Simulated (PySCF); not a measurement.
Gas-phase reaction: 4 GeH3F + 3 GeH2 → GeF4 + 6 GeH3

Energies from PySCF, thermal terms from the rigid-rotor harmonic-oscillator model, ideal gas at 1 bar. † marks an energy on the PBE0/def2-TZVP geometry and frequencies. MP2 freezes the core. Open shells (unrestricted): GeH3 (multiplicity 2); the rest are closed-shell singlets. B3LYP is the form with VWN-RPA correlation. Ge: all electrons, no relativistic terms. GeH2, GeH3: computed as isolated molecules; such fragments, hydroxides, amides, oligomers or adducts are transient or little studied in the gas. MP2 isn't extrapolated to the basis-set limit; its ΔH°(298 K) is 196.6 kJ in def2-SVP and 231.2 kJ in def2-TZVPP. The harmonic model lacks anharmonicity and excited electronic states, which grow with temperature; levels with a mode under 35 cm⁻¹ are left out.

| level | ΔE electronic, kJ | ΔH°(298 K), kJ | ΔS°(298 K), J/K | ΔG°(600 K), kJ |
|---|---|---|---|---|
| B3LYP/def2-TZVP† | 313 | 307 | 12 | 298 |
| HF/def2-TZVP† | 120 | 115 | 12 | 105 |
| MP2/def2-TZVPP† | 237 | 231 | 12 | 222 |
| PBE/def2-TZVP† | 272 | 266 | 12 | 257 |
| PBE0/def2-SVP† | 241 | 236 | 12 | 227 |
ΔH° is lowest at HF/def2-TZVP† and highest at B3LYP/def2-TZVP†. No reference value is set beside these.
